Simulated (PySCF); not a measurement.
Gas-phase reaction: Au2 + 2 F → 2 AuF

Energies from PySCF, thermal terms from the rigid-rotor harmonic-oscillator model, ideal gas at 1 bar. † marks an energy on the PBE0/def2-TZVP geometry and frequencies; other levels use their own. Open shells (unrestricted): F (multiplicity 2); the rest are closed-shell singlets. Spin-orbit splitting is ignored; it lowers the true energy and changes the entropy of F. Au: scalar-relativistic def2 core potential, no spin-orbit coupling.

HF/def2-TZVP† gives ΔH°(298 K) = -118 kJ.

Q: What do PBE/def2-SVP, BLYP/def2-TZVP†, PBE/def2-TZVP† give?

A: PBE/def2-SVP: -409 kJ; BLYP/def2-TZVP†: -391 kJ; PBE/def2-TZVP†: -399 kJ. For scale, ΔH°(298 K) is -118 kJ at this level, -380 kJ at ωB97M-V/def2-TZVP†, and runs from -495 to -118 kJ over the 18 levels computed.
